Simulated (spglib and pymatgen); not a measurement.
# V2Co(PO5)2 in P2₁/c

Space group P2₁/c (No. 14); a = 7.361 Å, b = 7.456 Å, c = 7.425 Å, α = 90.00°, β = 119.73°, γ = 90.00°

```json
[
 {"atom": "V", "site": "4e", "symmetry": "1", "x": "0.7405", "y": "0.2754", "z": "0.0372"},
 {"atom": "Co", "site": "2a", "symmetry": "-1", "x": "0.0000", "y": "0.0000", "z": "0.0000"},
 {"atom": "P", "site": "4e", "symmetry": "1", "x": "0.2515", "y": "0.3796", "z": "0.2501"},
 {"atom": "O", "site": "4e", "symmetry": "1", "x": "0.2301", "y": "0.8392", "z": "0.2287"},
 {"atom": "O", "site": "4e", "symmetry": "1", "x": "0.4410", "y": "0.2562", "z": "0.3665"},
 {"atom": "O", "site": "4e", "symmetry": "1", "x": "0.2725", "y": "0.4945", "z": "0.0902"},
 {"atom": "O", "site": "4e", "symmetry": "1", "x": "0.0566", "y": "0.2544", "z": "0.1447"},
 {"atom": "O", "site": "4e", "symmetry": "1", "x": "0.7806", "y": "0.0048", "z": "0.0983"}
]
```

How many optical modes are there at Γ, of which symmetry, and which show in IR and Raman spectra?

Point group 2/m, 30 atoms in the primitive cell, 90 modes. Γ = 21Ag + 21Bg + 24Au + 24Bu. Acoustic: Au + 2Bu. IR active: 23Au + 22Bu. Raman active: 21Ag + 21Bg. Silent: none. (Labels as in phonopy's character tables, standard setting.)

Which tensor components does the point group allow?


- Point group = 2/m
- Centre of inversion = yes
- Chiral (Sohncke) group = no
- Spontaneous polarisation = forbidden
- Dielectric tensor = 4 independent; non-zero ε11, ε22, ε33, ε13
- Piezoelectric tensor = all zero
- Elastic tensor = 13 independent; non-zero C11, C12, C13, C15, C22, C23, C25, C33, C35, C44, C46, C55, C66

(Cartesian frame: b along y, a along x; Voigt indices.)

Coordinates from mp-548753 of the Materials Project (computed, not measured). (spglib and pymatgen; tolerance 0.01 Å.)
